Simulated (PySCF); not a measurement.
Gas-phase reaction: SnO2 + 2 H2 ⇌ SnH4 + 2 O

Computed with PySCF (xtb for GFN2) and rigid-rotor harmonic-oscillator thermochemistry at 1 bar. † marks an energy on the PBE0/def2-TZVP geometry and frequencies; other levels use their own. Open shells (unrestricted): O (multiplicity 3); the rest are closed-shell singlets. GFN2 has no spin-polarisation term. Spin-orbit splitting is ignored; it lowers the true energy and changes the entropy of O. Sn: scalar-relativistic def2 core potential, no spin-orbit coupling. SnO2: computed as isolated molecules; such fragments, hydroxides, amides, oligomers or adducts are transient or little studied in the gas.

PBE0/def2-QZVP† gives ΔH°(298 K) = 571 kJ.

**Question.** What do PBE/def2-TZVP†, GFN2-xTB, PBE/def2-SVP give?

**Answer.** PBE/def2-TZVP†: 710 kJ; GFN2-xTB: 1291 kJ; PBE/def2-SVP: 649 kJ. For scale, ΔH°(298 K) is 571 kJ at this level, 569 kJ at ωB97M-V/def2-TZVP†, and runs from 31 to 1291 kJ over the 18 levels computed.
